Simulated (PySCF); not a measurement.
Gas-phase reaction: 4 AlCl₂F ⇌ 2 AlClF + 2 AlCl₃ + F₂

Computed with PySCF (xtb for GFN2) and rigid-rotor harmonic-oscillator thermochemistry at 1 bar. 'Table' is the NASA 1993 thermochemical table (part measured, part estimated). After a fit of one offset per element over all species, the range-separated, M06-2X, PBE0/def2-QZVP and CCSD(T)/def2-TZVPP enthalpies, where run, lie to one side of the table for AlClF (+54 kJ/mol): a fault of the table's entry, another state or a shared error of the levels is possible; this was not checked at source. † marks an energy on the PBE0/def2-TZVP geometry and frequencies; other levels use their own. Open shells (unrestricted): AlClF (multiplicity 2); the rest are closed-shell singlets. GFN2 has no spin-polarisation term. For this reaction the table lies outside the span of B3LYP, CCSD(T), M06-2X, MP2, PBE0, r2SCAN, ωB97M-V, ωB97X-V in their largest bases here; which side is off was not settled. The table's entry may be an old estimate for AlCl₂F, AlClF, AlCl₃ (not checked at source).

```json
[
 {"level": "table", "ΔH°(298 K), kJ": "1014.9"},
 {"level": "GFN2-xTB", "ΔH°(298 K), kJ": "1052.1"},
 {"level": "PBE0/def2-QZVP†", "ΔH°(298 K), kJ": "?"},
 {"level": "PBE0/def2-SVP†", "ΔH°(298 K), kJ": "?"},
 {"level": "LDA/def2-TZVP†", "ΔH°(298 K), kJ": "1105.3"},
 {"level": "ωB97X-V/def2-TZVP†", "ΔH°(298 K), kJ": "?"}
]
```

Question: Some entries are withheld; supply them.

Answer: 
- PBE0/def2-QZVP†, ΔH°(298 K), kJ: 1099.5
- PBE0/def2-SVP†, ΔH°(298 K), kJ: 1084.3
- ωB97X-V/def2-TZVP†, ΔH°(298 K), kJ: 1132.4
